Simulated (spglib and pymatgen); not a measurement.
## Ba3ZnRu2O9 structure problem

Space group P6₃/mmc (No. 194); a = b = 5.8614 Å, c = 14.4319 Å, α = β = 90.00°, γ = 120.00°

```tsv
atom	site	symmetry	x	y	z
Ba	4f	3m.	0.6667	0.3333	0.0900
Ba	2b	-6m2	0.0000	0.0000	0.2500
Zn	2a	-3m.	0.0000	0.0000	0.0000
Ru	4f	3m.	0.3333	0.6667	0.1541
O	12k	.m.	0.1710	0.3421	0.0843
O	6h	mm2	0.0317	0.5159	0.2500
```

Question: List the spots of the zero-order Laue zone for the beam along [211].

Answer: one of each Friedel pair, out to 0.80 1/Å (kinematic intensities, thin crystal, no double diffraction; above 0.5 % of the strongest):

| hkl | g (1/Å) | d (Å) | I (%) |
|---|---|---|---|
| 1 -1 -1 | 0.209 | 4.789 | 0.6 |
| 0 1 -1 | 0.209 | 4.789 | 0.6 |
| 1 0 -2 | 0.241 | 4.152 | 2.1 |
| 1 -2 0 | 0.341 | 2.931 | 100 |
| 2 -2 -2 | 0.418 | 2.394 | 8.7 |
| 0 2 -2 | 0.418 | 2.394 | 8.7 |
| 2 0 -4 | 0.482 | 2.076 | 38 |
| 3 -2 -4 | 0.590 | 1.694 | 11 |
| 1 2 -4 | 0.590 | 1.694 | 11 |
| 3 -1 -5 | 0.626 | 1.598 | 6.1 |
| 2 1 -5 | 0.626 | 1.598 | 6.1 |
| 2 -4 0 | 0.682 | 1.465 | 68 |
| 4 -3 -5 | 0.790 | 1.265 | 2.6 |
| 1 3 -5 | 0.790 | 1.265 | 2.6 |
| 4 -2 -6 | 0.799 | 1.251 | 7.4 |
| 2 2 -6 | 0.799 | 1.251 | 7.4 |

Coordinates from mp-17137 of the Materials Project (computed, not measured). Analysis: spglib and pymatgen, 0.01 Å.
